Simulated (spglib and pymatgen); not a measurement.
Total pair distribution g(r) of the ideal crystal, all pairs weighted alike, broadened by a Gaussian of σ = 0.08 Å:

```
r (Å) | g(r)
      1.7 |  0.00
      1.8 |  0.02
      1.9 | ## 0.37
      2.0 | ########### 1.80
      2.1 | ############ 2.10
      2.2 | #### 0.61
      2.3 |  0.05
      2.4 |  0.00
      2.5 |  0.00
      2.6 | # 0.12
      2.7 | ######### 1.50
      2.8 | ############################# 4.90
      2.9 | ############################## 5.11
      3.0 | ############ 1.96
      3.1 | ## 0.27
      3.2 |  0.02
      3.3 | # 0.16
      3.4 | #### 0.72
      3.5 | ##### 0.91
      3.6 | ## 0.41
      3.7 | # 0.10
      3.8 |  0.06
      3.9 | ### 0.47
      4.0 | ######## 1.30
      4.1 | ####### 1.18
      4.2 | ## 0.39
      4.3 | # 0.18
      4.4 | ##### 0.88
      4.5 | ########## 1.72
      4.6 | ###### 1.07
      4.7 | ## 0.33
      4.8 | ###### 0.96
      4.9 | ###################### 3.66
      5.0 | ####################### 3.85
      5.1 | ###### 1.10
      5.2 | # 0.09
      5.3 |  0.00
      5.4 |  0.00
      5.5 |  0.08
      5.6 | #### 0.62
      5.7 | ######### 1.52
      5.8 | ###### 1.10
      5.9 | ## 0.41
      6.0 | ##### 0.90
```

To which candidate does the pair distribution belong?
A. B3Pd16, C2/c (No. 15), a = 16.2406 Å, b = 8.1100 Å, c = 9.0257 Å, α = γ = 90.00°, β = 116.74°
B. Ge9Pd25, P-3 (No. 147), a = b = 7.4091 Å, c = 10.6619 Å, α = β = 90.00°, γ = 120.00°
C. CdPd3, Pm-3m (No. 221), a = b = c = 3.9970 Å, α = β = γ = 90.00°
D. FeB, I4₁/amd, origin choice 1 (No. 141), a = b = 2.9175 Å, c = 15.3335 Å, α = β = γ = 90.00°

A, B3Pd16, C2/c (No. 15), a = 16.2406 Å, b = 8.1100 Å, c = 9.0257 Å, α = γ = 90.00°, β = 116.74°

Other candidates: FeB, DFT-relaxed, Materials Project mp-1080525; Ge9Pd25, DFT-relaxed, Materials Project mp-15843; CdPd3, DFT-relaxed, Materials Project mp-1183655.

Structure: Materials Project mp-1196893, relaxed with DFT. (spglib and pymatgen; tolerance 0.01 Å.)
